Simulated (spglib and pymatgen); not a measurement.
# TmB2Rh3: one structure

The cell below is in an arbitrary setting: basis, origin, orientation and order of atoms are not standard.

```
TmB2Rh3
1.0
   -2.79508     3.31723     4.42509
   -2.52130    -3.79108    -4.20342
   -5.11321    -1.34533     3.23159
B Rh Tm
2 3 1
Cartesian
 -3.37916  -2.04799  -0.02672
 -5.92397  -3.76011  -0.35066
 -3.39090  -1.00852   1.91298
 -2.23184   1.32276   2.50973
 -2.09495  -2.23140  -1.80452
 -0.83430  -0.33586   0.29719
```

Find the space group, the conventional cell and the occupied Wyckoff positions.

Hexagonal, point group 6/mmm, Pearson symbol hP6; the primitive cell holds 6 atoms. Sites, in one of the equivalent choices of origin:

Space group P6/mmm (No. 191); a = 5.3421 Å, b = 5.3421 Å, c = 3.1401 Å, α = 90.00°, β = 90.00°, γ = 120.00°

```
atom  site  symmetry       x       y       z
----  ----  --------  ------  ------  ------
Tm      1b     6/mmm  0.0000  0.0000  0.5000
B       2d      -6m2  0.3333  0.6667  0.5000
Rh      3f       mmm  0.0000  0.5000  0.0000
```

Coordinates from mp-1076960 of the Materials Project (computed, not measured). Worked out with spglib and pymatgen to 0.01 Å.
